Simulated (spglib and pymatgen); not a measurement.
```cif
data_Bi8Ce4Ni3
_chemical_formula_sum 'Ce4 Ni3 Bi8'
_space_group_name_H-M_alt 'P-4m2'
_space_group_IT_number 115
_space_group_name_Hall 'P -4 -2'
_cell_length_a 4.56331
_cell_length_b 4.56331
_cell_length_c 19.39959
_cell_angle_alpha 90.000
_cell_angle_beta 90.000
_cell_angle_gamma 90.000
loop_
_atom_site_label
_atom_site_type_symbol
_atom_site_symmetry_multiplicity
_atom_site_Wyckoff_symbol
_atom_site_fract_x
_atom_site_fract_y
_atom_site_fract_z
_atom_site_occupancy
Ce1 Ce 2 g 0.50000 0.00000 0.11213 1
Ce2 Ce 2 g 0.00000 0.50000 0.38369 1
Ni1 Ni 1 c 0.50000 0.50000 0.50000 1
Ni2 Ni 1 a 0.00000 0.00000 0.00000 1
Ni3 Ni 1 d 0.00000 0.00000 0.50000 1
Bi1 Bi 2 f 0.50000 0.50000 0.24874 1
Bi2 Bi 2 e 0.00000 0.00000 0.24842 1
Bi3 Bi 2 g 0.00000 0.50000 0.06694 1
Bi4 Bi 2 g 0.50000 0.00000 0.43082 1
```

Which lines does a powder of this crystal give with Cu Kα1 radiation (λ = 1.54056 Å)?

Simulated powder pattern, Cu Kα1, λ = 1.54056 Å (kinematic, ideal powder, no thermal factors, no anomalous dispersion; the 30 strongest lines at most, above 1 %, up to 2θ = 90°):

```csv
2θ (°),d (Å),I/Imax (%),hkl
18.28,4.850,5.5,(004)
26.80,3.323,28,(104)
27.56,3.233,34,(006)
27.62,3.227,3.6,(110)
29.14,3.062,79,(112)
33.32,2.686,100,(114)
33.95,2.638,31,(106)
39.46,2.282,66,(200)
46.83,1.939,26,(118)
48.35,1.881,12,(214)
48.81,1.864,30,(206)
51.12,1.785,15,(1 0 10)
53.02,1.726,18,(216)
55.20,1.663,3.4,(1 1 10)
55.23,1.662,4.0,(208)
57.04,1.613,23,(220)
60.73,1.524,8.7,(1 0 12)
64.41,1.445,6.0,(1 1 12)
64.49,1.444,14,(226)
65.32,1.427,17,(312)
66.44,1.406,14,(2 1 10)
67.69,1.383,26,(314)
68.06,1.376,4.2,(306)
71.46,1.319,4.1,(2 0 12)
74.45,1.273,3.9,(1 1 14)
74.87,1.267,9.6,(2 1 12)
76.80,1.240,13,(318)
80.11,1.197,4.2,(3 0 10)
81.62,1.179,5.2,(326)
84.94,1.141,7.7,(400)
```

Structure: Materials Project mp-1227331, relaxed with DFT. Worked out with spglib and pymatgen to 0.01 Å.
